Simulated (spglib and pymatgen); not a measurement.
Zr5Sn3P in P6₃/mcm

Space group P6₃/mcm (No. 193); a = 8.6045 Å, b = 8.6045 Å, c = 5.9436 Å, α = 90.00°, β = 90.00°, γ = 120.00°

```
atom  site  symmetry       x       y       z
----  ----  --------  ------  ------  ------
Zr      4d       3.2  0.3333  0.6667  0.0000
Zr      6g       m2m  0.2508  0.2508  0.2500
Sn      6g       m2m  0.6009  0.6009  0.2500
P       2b      -3.m  0.0000  0.0000  0.0000
```

The cell is strained by +2 % along [010]; perpendicular directions and fractional coordinates are kept.

Q: Which space group has the crystal after this change?

A: Orthorhombic, point group mmm (order 8, from 24), Pearson symbol oS36. Sites in one of the equivalent settings:

Space group Cmcm (No. 63); a = 14.9034 Å, b = 8.7766 Å, c = 5.9436 Å, α = β = γ = 90.00°

```
atom  site  symmetry       x       y       z
----  ----  --------  ------  ------  ------
Zr      8e       2..  0.3333  0.0000  0.0000
Zr      8g       ..m  0.1254  0.1254  0.2500
Zr      4c       m2m  0.0000  0.7492  0.2500
Sn      8g       ..m  0.3004  0.3004  0.2500
Sn      4c       m2m  0.0000  0.3991  0.2500
P       4a     2/m..  0.0000  0.0000  0.0000
```

Structure: Materials Project mp-1188507, relaxed with DFT. Analysis: spglib and pymatgen, 0.01 Å.
